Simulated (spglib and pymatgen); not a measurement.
Simulated powder pattern, Cu Kα1, λ = 1.54056 Å (kinematic, ideal powder, no thermal factors, no anomalous dispersion; the 14 strongest lines at most, above 1 %, up to 2θ = 90°):

```
2θ (°)  I/Imax (%)
------  ----------
16.07          100
28.02           53
29.90           73
32.47           17
37.93           11
41.44           76
43.41           14
49.59           26
50.77           62
51.40           13
59.56           14
66.55           16
74.20           14
80.59           18
```

Q: Which structure gives this pattern?
A) YVO4, I4₁/a, origin choice 1 (No. 88), a = b = 5.0950 Å, c = 11.3644 Å, α = β = γ = 90.00°
B) YH3O3, P6₃/m (No. 176), a = b = 6.3631 Å, c = 3.5526 Å, α = β = 90.00°, γ = 120.00°
C) YOF, R-3m, hexagonal axes (No. 166), a = b = 3.7957 Å, c = 18.8899 Å, α = β = 90.00°, γ = 120.00°
D) CaH2O2, P-3m1 (No. 164), a = b = 3.5793 Å, c = 4.8214 Å, α = β = 90.00°, γ = 120.00°

A: B, YH3O3, P6₃/m (No. 176), a = b = 6.3631 Å, c = 3.5526 Å, α = β = 90.00°, γ = 120.00°

Other candidates: YOF, DFT-relaxed, Materials Project mp-3637; CaH2O2, DFT-relaxed, Materials Project mp-23879; YVO4, DFT-relaxed, Materials Project mp-1102526.

The structure is the DFT-relaxed one (GGA, GGA+U or r2SCAN) of Materials Project entry mp-24076. Analysis: spglib and pymatgen, 0.01 Å.
